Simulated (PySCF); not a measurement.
A run for PySCF: R-BP86/LANL2DZ on H2I2Si (SMILES I[SiH2]I), a point of a bond scan (R = 1.767 Å).

```python
from pyscf import gto, scf, dft, mp
from pyscf.data.elements import chemcore

mol = gto.M(
    atom='''
    Si   -0.01220099   -1.17808406    0.03943979
    I     2.02978943    0.17319391    0.01774177
    I    -2.02578381    0.21357461   -0.03068998
    H    -0.03942994   -2.11856781    1.53539327
    H    -0.00659228   -2.04373402   -1.15197011
    ''',
    basis='lanl2dz',
    ecp={'I': 'lanl2dz', 'Si': 'lanl2dz'},
    charge=0, spin=0, verbose=3, max_memory=1800)
mf = dft.RKS(mol, xc='b88,p86')
mf.conv_tol = 1e-8
mf.max_cycle = 100
mf.kernel()
if not mf.converged:
    mf = mf.newton().run(mf.mo_coeff, mf.mo_occ)
```

Q: What total energy does the run end on?

A: -27.9614 hartree.
